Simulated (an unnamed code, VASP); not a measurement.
# C (Diamond) in two plane-wave programs

One calculation is typed for both programs; each brings its own data sets and cutoff. How far apart do they land?

Main program and level: unnamed code; plane waves, with VASP 6.6.1 beside it; single point at PBE and single point at r2SCAN.

## 1. Set-up

Symmetry: Fd-3m, No. 227, cubic system. Conventional cell: a = 3.494 Å, b = 3.494 Å, c = 3.494 Å, α = 90.00°, β = 90.00°, γ = 90.00°. Nearest to C lie 4 C at 1.51 Å.

Structure file:

```cif
data_structure
_symmetry_space_group_name_H-M 'Fd-3m:1'
_symmetry_Int_Tables_number 227
_cell_length_a 3.4939
_cell_length_b 3.4939
_cell_length_c 3.4939
_cell_angle_alpha 90.000
_cell_angle_beta 90.000
_cell_angle_gamma 90.000
_cell_volume 42.65
loop_
_atom_site_label
_atom_site_type_symbol
_atom_site_symmetry_multiplicity
_atom_site_Wyckoff_symbol
_atom_site_fract_x
_atom_site_fract_y
_atom_site_fract_z
_atom_site_occupancy
C1 C 8 a 0.25000 0.25000 0.25000 1
```

## 2. VASP: single point, PBE

A single point gives forces, pressure and levels at one fixed geometry, so differences don't come from the geometry; what else differs is listed under the comparison.

Lines of VASP's logs that name or quote its potential files are left out.

Contents of INCAR:

```
SYSTEM = C
PREC = Accurate
ENCUT = 560
EDIFF = 1E-08
NELM = 100
ISMEAR = 0
SIGMA = 0.05
LREAL = .FALSE.
ALGO = Normal
GGA = PE
NBANDS = 10
LORBIT = 11
LWAVE = .TRUE.
LCHARG = .FALSE.
KPAR = 8
```

Contents of POSCAR:

```
C
1.0
    0.0000000000      1.7469644787      1.7469644787
    1.7469644787      0.0000000000      1.7469644787
    1.7469644787      1.7469644787      0.0000000000
C
2
Direct
    0.7500000000      0.7500000000      0.7500000000
    0.5000000000      0.5000000000      0.5000000000
```

Contents of KPOINTS:

```
Automatic mesh
0
Gamma
6 6 6
0 0 0
```

Potentials, in the order of the species: C_GW (PBE family, release 64).

Command:

```bash
$ mpirun -np 8 vasp_std
```

Numbers of over 12 decimals in the logs are rounded to 6 here.

Log:

```text
[banner, memory and clock lines left out]
running    8 mpi-ranks, on    1 nodes
 distrk:  each k-point on    1 cores,    8 groups
 distr:  one band on    1 cores,    1 groups

 POSCAR found type information on POSCAR C
 POSCAR found :  1 types and       2 ions
|                                                                             |
|           W    W    AA    RRRRR   N    N  II  N    N   GGGG   !!!           |
|           W    W   A  A   R    R  NN   N  II  NN   N  G    G  !!!           |
|           W    W  A    A  R    R  N N  N  II  N N  N  G       !!!           |
|           W WW W  AAAAAA  RRRRR   N  N N  II  N  N N  G  GGG   !            |
|           WW  WW  A    A  R   R   N   NN  II  N   NN  G    G                |
|           W    W  A    A  R    R  N    N  II  N    N   GGGG   !!!           |
|                                                                             |
|     For optimal performance we recommend to set                             |
|       NCORE = 2 up to number-of-cores-per-socket                            |
|     NCORE specifies how many cores store one orbital (NPAR=cpu/NCORE).      |
|     This setting can greatly improve the performance of VASP for DFT.       |
|     The default, NCORE=1 might be grossly inefficient on modern             |
|     multi-core architectures or massively parallel machines. Do your        |
|     Unfortunately you need to use the default for GW and RPA                |
|     calculations (for HF NCORE is supported but not extensively tested      |
|     yet).                                                                   |
|                                                                             |

 LDA part: xc-table for (Slater+PW92), standard interpolation
 POSCAR, INCAR and KPOINTS ok, starting setup
 FFT: planning ... GRIDC
 FFT: planning ... GRID_SOFT
 FFT: planning ... GRID
 WAVECAR not read
 entering main loop
       N       E                     dE             d eps       ncg     rms          rms(c)
DAV:   1     0.225353399263E+02    0.22535E+02   -0.50884E+03   328   0.858E+02
DAV:   2    -0.179214233502E+02   -0.40457E+02   -0.36091E+02   386   0.232E+02
DAV:   3    -0.189088293330E+02   -0.98741E+00   -0.98500E+00   424   0.301E+01
DAV:   4    -0.189122232461E+02   -0.33939E-02   -0.33937E-02   370   0.180E+00
DAV:   5    -0.189122381275E+02   -0.14881E-04   -0.14881E-04   394   0.127E-01    0.515E+00
DAV:   6    -0.183265115734E+02    0.58573E+00   -0.31935E-01   444   0.604E+00    0.280E+00
DAV:   7    -0.181271991280E+02    0.19931E+00   -0.36239E-01   466   0.614E+00    0.372E-01
DAV:   8    -0.181288266383E+02   -0.16275E-02   -0.69772E-03   336   0.908E-01    0.540E-02
DAV:   9    -0.181288873778E+02   -0.60740E-04   -0.10068E-04   420   0.130E-01    0.182E-02
DAV:  10    -0.181289022466E+02   -0.14869E-04   -0.13289E-05   346   0.390E-02    0.177E-03
DAV:  11    -0.181289025479E+02   -0.30135E-06   -0.38366E-07   414   0.659E-03    0.406E-04
DAV:  12    -0.181289026520E+02   -0.10408E-06   -0.66687E-09   358   0.106E-03    0.298E-05
DAV:  13    -0.181289026554E+02   -0.34476E-08   -0.43580E-11   196   0.832E-05
   1 F= -.18128903E+02 E0= -.18128903E+02  d E =-.282050E-18
 writing wavefunctions
```

Parts of OUTCAR (step 2):

```text
ion  position               nearest neighbor table
   1  0.750  0.750  0.750-   2 1.51   2 1.51   2 1.51   2 1.51
   2  0.500  0.500  0.500-   1 1.51   1 1.51   1 1.51   1 1.51

  LATTYP: Found a face centered cubic cell.
 ALAT       =     3.4939289574

 Subroutine GETGRP returns: Found 48 space group operations
 (whereof 24 operations were pure point group operations)

The static configuration has the point symmetry T_d .
 The point group associated with its full space group is O_h .

 Found     16 irreducible k-points:

   k-points           NKPTS =     16   k-points in BZ     NKDIM =     16   number of bands    NBANDS=     10

   dimension x,y,z NGX =    20 NGY =   20 NGZ =   20
   dimension x,y,z NGXF=    40 NGYF=   40 NGZF=   40

   ENCUT  =  560.0 eV  41.16 Ry    6.42 a.u.   4.77  4.77  4.77*2*pi/ulx,y,z

   NELECT =       8.0000    total number of electrons

 k-points in reciprocal lattice and weights: Automatic mesh
   0.00000000  0.00000000  0.00000000       0.005
   0.16666667  0.00000000  0.00000000       0.037
   0.33333333  0.00000000  0.00000000       0.037
   0.50000000  0.00000000  0.00000000       0.019
   0.16666667  0.16666667  0.00000000       0.028
   0.33333333  0.16666667  0.00000000       0.111
   0.50000000  0.16666667  0.00000000       0.111
  -0.33333333  0.16666667  0.00000000       0.111
  -0.16666667  0.16666667  0.00000000       0.056
[...]
-0.33333333  0.33333333  0.16666667       0.111
  -0.33333333  0.50000000  0.16666667       0.056

 average (electrostatic) potential at core
       1 -44.4558       2 -44.4558

 E-fermi :  10.9768

 k-point     1 :       0.0000    0.0000    0.0000
  band No.  band energies     occupation
      1     -11.6426      2.00000
      2      10.6815      2.00000
      3      10.6815      2.00000
      4      10.6815      2.00000
      5      16.4448      0.00000
      6      16.4448      0.00000
      7      16.4448      0.00000
      8      25.4514      0.00000
      9      30.7907      0.00000
    ...

 k-point     2 :       0.1667    0.0000    0.0000
  band No.  band energies     occupation
      1     -10.8437      2.00000
      2       6.7448      2.00000
      3       9.5901      2.00000
      4       9.5901      2.00000
      5      17.8737      0.00000
      6      17.8737      0.00000
      7      18.4808      0.00000
      8      25.8953      0.00000
      9      31.7979      0.00000
    ...

 k-point     3 :       0.3333    0.0000    0.0000
  band No.  band energies     occupation
      1      -8.4916      2.00000
      2       0.8823      2.00000
      3       8.2216      2.00000
      4       8.2216      2.00000
      5      19.2516      0.00000
      6      19.2516      0.00000
      7      19.9788      0.00000
      8      26.7174      0.00000
      9      32.5432      0.00000
    ...

  Total        2.1418049      2.1418049      2.1418049      0.0000000      0.0000000      0.0000000
  in kB      321.8164734    321.8164734    321.8164734      0.0000000      0.0000000      0.0000000
  external PRESSURE =     321.8164734 kB  Pullay stress =       0.0000000 kB

  energy-cutoff  :      560.00
  volume of cell :       10.66
      direct lattice vectors                 reciprocal lattice vectors
     0.000000000  1.746964479  1.746964479    -0.286210742  0.286210742  0.286210742
     1.746964479  0.000000000  1.746964479     0.286210742 -0.286210742  0.286210742
     1.746964479  1.746964479  0.000000000     0.286210742  0.286210742 -0.286210742

 POSITION                                       TOTAL-FORCE (eV/Angst)
 -----------------------------------------------------------------------------------
      2.62045      2.62045      2.62045        -0.000000     -0.000000     -0.000000
      1.74696      1.74696      1.74696         0.000000      0.000000      0.000000
 -----------------------------------------------------------------------------------
    total drift:                                0.000000     -0.000000      0.000000

  FREE ENERGIE OF THE ION-ELECTRON SYSTEM (eV)
  ---------------------------------------------------
  free  energy   TOTEN  =       -18.1289026554 eV

  energy  without entropy=      -18.1289026554  energy(sigma->0) =      -18.12890266

 total charge
# of ion       s       p       d       tot
------------------------------------------
    1        0.807   1.769   0.000   2.577
    2        0.807   1.769   0.000   2.577
--------------------------------------------------
tot          1.615   3.538   0.000   5.153

[... 3 further parts left out ...]
```

The run ends at a pressure of 32.18 GPa.

## 3. The unnamed code: single point, PBE

The unnamed code runs on its default PAW (the set named soft_2) files.

The same cell, functional, mesh and smearing now go to the unnamed code, which takes its cutoff from its data sets.

Contents of input.yaml:

```yaml
crystal:
  lattice:
    - [0.0, 1.7469644787, 1.7469644787]
    - [1.7469644787, 0.0, 1.7469644787]
    - [1.7469644787, 1.7469644787, 0.0]
  atoms:
    - { symbol: C, position: [0.75, 0.75, 0.75] }
    - { symbol: C, position: [0.5, 0.5, 0.5] }
hamiltonian:
  xc: pbe
  pseudopotentials: { kind: paw }
kpoints:
  mp_grid: { grid: [6, 6, 6] }
scf:
  occupations: { method: gaussian, width: 0.05 }
  n_extra_bands: 4
output:
  forces: true
  stress: true
  eigenvalues: true
```

Command:

```bash
$ dft run input.yaml --threads 2 --pin off --max-ram 4608MiB --backend cpu --events-out ev --progress --plain --runs-dir out
```

Log:

```text
scf.n_extra_bands = 4 over 4 filled bands (N_el = 8.0): the run solves 8 bands
Engine: dft, x86_64-unknown-linux-gnu
Pseudopotentials: kind: paw
Pseudopotential: C, paw, valence charge 4, recommended cutoff 420 eV (normal), C.paw
Functional definition: PBE
  parameter kappa = 0.804
  parameter beta = 0.066725
  exchange = pbe_x(kappa = kappa, mu = beta*pi^2/3)
  correlation = pbe_c(beta = beta)
Crystal: 2 atoms, lattice volume = 10.663 Å³
Basis set: ecut = 420 eV, 181 PW (Γ), exchange–correlation on 36×36×36 points (8 copies of the dense FFT grid, shifted against one another)
Bands: 8, of which v1, the nominal top of the filled ones, is band 4 counted from 1 (3 counted from 0)
Symmetry: 48 space group operations
Space group: Fd-3m (ITA 227), of the structure as read, at distance tolerance 2.2e-5 Å
k-points: 16 of 216
Non-local potential: C, projectors of the file, l = 0: 2, l = 1: 2, l = 2: 1
PAW form: soft (Blöchl's): semilocal exchange-correlation on the pseudo side does not see the compensation charge
PAW one-centre angular grid: C, 110 points (default); XC on 64 Gauss nodes
Initial density: superposition of atomic densities (neutral atoms: chi_scale 0, normalization atom), corrected by the library's trained network
Initial wavefunctions: pseudopotential atomic-orbital guess
Functional: x = pbe(κ = 0.804, μ = 0.219515), c = pbe(β = 0.066725)
SCF iter   1: F=—  HF=-501.536477 eV  |F-HF|=—  |Δ(HF+E_count)|=         —  Δρ=2.62e-3  dr2=2.16e-4  ethr=1.77e-3  ⟨swp⟩=4.7  Hψ=827  notcnv=0
preconditioner: auto → none  [insulator: Δε(μ)=4.300 eV  Ē_g=20.561 eV  σ=0.050 eV  W_gap=1.00  n_scr=0 (ndim 8)  ℏωp=32.2 eV  f_vac=0.000  D(μ)=0.00/eV (n_scr^D=0)  ε∞_Penn≈3.4]
SCF iter   2: F=—  HF=-501.536671 eV  |F-HF|=—  |Δ(HF+E_count)|=   1.94e-4  Δρ=1.15e-3  dr2=2.74e-5  ethr=2.70e-6  ⟨swp⟩=2.6  Hψ=318  notcnv=0
SCF iter   3: F=—  HF=-501.536750 eV  |F-HF|=—  |Δ(HF+E_count)|=   7.83e-5  Δρ=2.16e-4  dr2=8.85e-7  ethr=3.43e-7  ⟨swp⟩=2.8  Hψ=194  notcnv=0
iter 4 did not close the SCF: its close was put off for the readings that it lacked (scf_convergence_deferred on its scf_iter line)
SCF iter   4: F=-501.536753 eV  HF=-501.536753 eV  |F-HF|=5.48e-9  |Δ(HF+E_count)|=   2.88e-6  Δρ=8.01e-6  dr2=2.58e-9  ethr=1.11e-8  ⟨swp⟩=2.4  Hψ=185  notcnv=0
iter 5 did not close the SCF: its close was put off for the readings that it lacked (scf_convergence_deferred on its scf_iter line)
SCF iter   5: F=-501.536753 eV  HF=-501.536753 eV  |F-HF|=6.36e-11  |Δ(HF+E_count)|=   6.27e-9  Δρ=6.01e-7  dr2=1.31e-11  ethr=3.23e-11  ⟨swp⟩=2.2  Hψ=188  notcnv=0
SCF iter   6: F=-501.536753 eV  HF=-501.536753 eV  |F-HF|=3.41e-13  |Δ(HF+E_count)|=  7.15e-11  Δρ=1.03e-7  dr2=7.27e-13  ethr=1.00e-12  ⟨swp⟩=1.1  Hψ=372  notcnv=0
SCF 1 converged in 6 iterations: F = -501.536753 eV  dr2 = 7.27e-13
  greatest PAW one-centre occupation: 0.654 electrons in one spin orbital (limit 2), on the C atom at site 1 (counted from 0), in its partial waves of l = 0
SCF converged after 6 iterations
Free energy (F): -501.536753 eV
Harris-Foulkes:  -501.536753 eV  (|F-HF|=3.41e-13)
Internal energy: -501.536753 eV  (E = F + TS)
E sigma→0 (E₀):  -501.536753 eV
Fermi energy:    16.615749 eV
--- Per-component energies (eV) ---
  E_band       = 40.766784
  E_kinetic    = 188.976982
  E_local      = -117.961547  (includes V_loc(G=0)·N_el)
  E_nonlocal   = 54.114348
  E_hartree    = 25.941565
  E_xc         = -98.554182
  E_vxc        = -122.430887  (∫ρ·V_xc dr)
  E_paw        = -198.841295  (= ΣΔE_a)
  E_vpaw       = -13.815261  (= ΣTr[D̂ρ^β])
  E_aug_tail   = 0.000013  (compensation charges beyond the density's cutoff)
  E_ewald      = -355.212636
  E_smearing   = -0.000000  (= −TS)
  E_closure    = 0.000000  (closes the sum)
  Σ components = -501.536753   (vs F -501.536753, Δ=0.00e0)
--- Forces (eV/Å), atoms counted from 1 ---
  atom   1  C     -0.00000000     0.00000000     0.00000000
  atom   2  C      0.00000000     0.00000000     0.00000000
  max |Σ_I F_I| component: 4.16e-17 eV/Å
--- Stress (GPa, compression-positive) ---
       32.361368      -0.000000       0.000000
       -0.000000      32.361368       0.000000
        0.000000      -0.000000      32.361368
  P = ⅓ Tr σ = 32.3614 GPa (323.614 kbar)
--- Band table (eV; the first three rows and the last of 16) ---
  k-point 0: bands = ["-7.8663", "14.4646", "14.4646", "14.4646", "20.2306", "20.2306", "20.2306", "29.1805"]
  k-point 1: bands = ["-7.0667", "10.5263", "13.3705", "13.3705", "21.6563", "21.6563", "22.2597", "29.6293"]
  k-point 2: bands = ["-4.7132", "4.6635", "11.9998", "11.9998", "23.0358", "23.0358", "23.7494", "30.4646"]
  k-point 15: bands = ["1.8535", "1.8535", "6.1517", "6.1517", "22.9709", "22.9709", "29.7835", "29.7835"]
```

The job ended after 0.28 s (2 threads of Intel Xeon Platinum 8488C (Sapphire Rapids), shared host; peak memory 0.27 GiB).

The run ends at a pressure of 32.36 GPa.

## 4. Comparison

Known differences besides the PAW data sets themselves: the cutoff is 420 eV in the unnamed code and 560 eV in VASP; VASP leaves aspherical gradient terms in its spheres out (LASPH is not set), the unnamed code keeps them. Total energies have different zeros and are not compared.

Compared:

```tsv
quantity	unnamed code	VASP	difference
gap on the k mesh (eV)	4.303	4.297	+0.005
```

[end of part 1 of 2]

[Lines on the potential files, build, host, timing and source positions are cut from VASP's logs without a mark.]

[Logs are printed without paths, hosts, clocks, repeated set-up lines and the standing remarks that a program may print on its own settings, such as how far it seeks lower states.]

[Hosts, paths, dates, database ids (printed as entryN), source tags and the programs' standing remarks are cut or masked in the printed files.]
